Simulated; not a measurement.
A run for the program: R-CCSD(T)/def2-SVP on CH3FOPb (SMILES C[O][Pb][F]), a point of a torsion scan. Elements past Kr take the def2 small-core potentials; no spin–orbit coupling. The run froze 12 orbitals, filled d shells among them.

Input for the program:
```yaml
crystal:
  periodic: [false, false, false]
  atoms:
    - {symbol: C, position_ang: [-1.02437889, -0.11116622, 0.20019806]}
    - {symbol: O, position_ang: [-0.12237056, 0.90225652, -0.09328033]}
    - {symbol: Pb, position_ang: [1.38406819, 1.64930057, -1.28304038]}
    - {symbol: F, position_ang: [1.75169741, 0.19722437, -2.77571706]}
    - {symbol: H, position_ang: [-0.94670883, -0.94424015, -0.50600119]}
    - {symbol: H, position_ang: [-2.04585550, 0.28616322, 0.16618039]}
    - {symbol: H, position_ang: [-0.83554184, -0.48813296, 1.21249797]}
basis:
  gaussian:
    orbitals: def2-SVP
magnetization: {spin_polarized: false}
correlation: {method: ccsd_t, electrons: outside_noble_gas}
scf: {lower_state_search: off}
```

What total energy does the run end on?

-406.2148 hartree (reference determinant -405.5946, T1 diagnostic 0.022).

How many basis functions does it have, and what does it roughly cost on one machine?

83 functions; very roughly 5 core-seconds.
